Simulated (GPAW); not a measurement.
Input and output of a self-consistent single point for GaP (R3m, 2 atoms in the cell) (GPAW).

Method: PBE, GPAW PAW datasets PBE (gpaw-data 1.0.1) (plane waves; GPAW 25.7.0).

```
CELL_PARAMETERS angstrom
      0.00000     2.73318     2.73318
      2.73318     0.00000     2.73318
      2.73318     2.73318     0.00000
ATOMIC_POSITIONS crystal
  Ga 0.00528 0.00528 0.00528
  P  0.25000 0.25000 0.25000
```

Reference input (self-consistent single point, DFT PBE, plane waves, GPAW PAW datasets PBE (gpaw-data 1.0.1)): mode = pw; ecut = 600 eV; xc = PBE; kpts = 7 7 7; mesh shift (steps) = 0 0 0; occupations.name = fermi-dirac; occupations.width = 0.02 eV; nbands = -4; convergence.density = 1e-05 e/electron; convergence.energy = 1e-05 eV/electron; convergence.bands = -2; symmetry.symmorphic = false. This run's input differs from it in these lines:

```diff
@@ -14,3 +14,3 @@
             xc='PBE',
-            kpts=(7, 7, 7),
+            kpts=(15, 15, 15),
             occupations=FermiDirac(0.02),
```

Output (repeated stretches shortened):

```
     iter     time        total  log10-change:
                         energy   eigst   dens
iter:   1 --:--:--    -9.207811   +0.62
iter:   2 --:--:--    -9.181751   -0.79  -0.82
iter:   3 --:--:--    -9.063301   -1.14  -0.84
iter:   4 --:--:--    -9.033610   -2.36  -1.30
iter:   5 --:--:--    -9.045364   -2.04  -1.27
iter:   6 --:--:--    -9.035131   -2.64  -1.60
iter:   7 --:--:--    -9.034916   -4.24  -2.21
iter:   8 --:--:--    -9.034594   -3.98  -2.17
iter:   9 --:--:--    -9.034583   -5.17  -3.01
iter:  10 --:--:--    -9.034583c  -6.26  -3.40
iter:  11 --:--:--    -9.034586c  -6.24  -3.42
iter:  12 --:--:--    -9.034586c  -7.04  -4.15
iter:  13 --:--:--    -9.034586c  -7.84c -4.42
iter:  14 --:--:--    -9.034586c  -8.36c -4.45
iter:  15 --:--:--    -9.034586c  -8.48c -4.53
iter:  16 --:--:--    -9.034586c  -9.38c -4.66
iter:  17 --:--:--    -9.034586c  -9.81c -4.67
iter:  18 --:--:--    -9.034586c  -8.86c -4.69
iter:  19 --:--:--    -9.034586c -10.00c -4.90
iter:  20 --:--:--    -9.034586c -10.80c -4.92
iter:  21 --:--:--    -9.034586c -10.39c -4.94
iter:  22 --:--:--    -9.034586c  -9.98c -5.00c
Converged after 22 iterations.

Dipole moment: (-3.445892, -3.445892, -3.445892) |e|*Ang

Energy contributions relative to reference atoms: (reference = -62187.585188)

Kinetic:        +23.581726
Potential:      -20.748918
External:        +0.000000
XC:             -11.881985
Entropy (-ST):   -0.000000
Local:           +0.014591
SIC:             +0.000000
--------------------------
Free energy:     -9.034586
Extrapolated:    -9.034586

Showing only first 2 kpts
 Kpt  Band  Eigenvalues  Occupancy
  0     2      4.94944    2.00000
  0     3      4.94944    2.00000
  0     4      6.68221    0.00000
  0     5      8.74384    0.00000

  1     2      4.37019    2.00000
  1     3      4.75018    2.00000
  1     4      7.41830    0.00000
  1     5      8.81416    0.00000

Fermi level: 5.41410

Gap: 1.544 eV
Transition (v -> c):
   [... lines left out ...]
Direct/indirect transitions are different
Direct gap: 1.733 eV
Transition at: (s=0, k=0, n=3, [0.00, 0.00, 0.00])
Energy (eV): -9.034586

Forces in eV/Ang:
  0 Ga   -0.34530   -0.34530   -0.34530
  1 P     0.34539    0.34539    0.34539

Stress tensor:
    -0.023770    -0.007074    -0.007074
    -0.007074    -0.023770    -0.007074
    -0.007074    -0.007074    -0.023770
Stress (GPa, Voigt): [-3.8084 -3.8084 -3.8084 -1.1333 -1.1333 -1.1333]
```

The run converged in 22 iterations. GPAW prints stress with tension positive. Against the reference run the free energy goes down by 3.0 meV/atom, the pressure stays at 3.81 GPa, the largest force moves little (0.599 to 0.598 eV/Å) and the gap on the mesh goes from 1.524 to 1.544 eV.

The starting cell has typed, rounded lattice constants, without a prior relaxation at this level. Its lattice was rescaled by up to half a per cent. One atom was moved a little off its site on purpose. With a pressure of about 4 GPa the cell is away from its equilibrium volume at this level.

Cost on one core of a shared machine: roughly 3 min.
